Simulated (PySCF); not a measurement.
Gas-phase reaction: 4 (CH3)3SiH + (CH3)2Si ⇌ 5 ethylsilane + C4H6 (butadiene)

Method: PySCF energies plus ideal-gas RRHO corrections (1 bar). † marks an energy on the PBE0/def2-TZVP geometry and frequencies; other levels use their own. 6-31G* has spherical d functions here. All species are closed-shell singlets. B3LYP is the form with VWN-RPA correlation. No R ln 2 is added for the mirror-image form of (CH3)2Si. (CH3)2Si: computed as isolated molecules; such fragments, hydroxides, amides, oligomers or adducts are transient or little studied in the gas. The harmonic model lacks anharmonicity and excited electronic states, which grow with temperature; levels with a mode under 35 cm⁻¹ are left out. Internal rotation in (CH3)3SiH, (CH3)2Si, ethylsilane, C4H6 (butadiene) is treated as a harmonic vibration of one conformer, which makes the entropy rough.

ΔH° and ΔS° at 298 K: B3LYP/6-31G* 311 kJ, 138 J/K; B3LYP/def2-TZVP† 342 kJ, 145 J/K; BLYP/def2-TZVP† 322 kJ, 145 J/K.

Task: With the heat capacities included, give log10 K (1 bar) at 800, 1000, 1200, 1600, 2000 K from B3LYP/6-31G*, B3LYP/def2-TZVP†, BLYP/def2-TZVP†.

Result: 
```tsv
T (K)	B3LYP/6-31G*	B3LYP/def2-TZVP†	BLYP/def2-TZVP†
800	-13.8	-15.6	-14.3
1000	-10.0	-11.3	-10.3
1200	-7.4	-8.5	-7.7
1600	-4.2	-5.0	-4.4
2000	-2.3	-2.9	-2.4
```
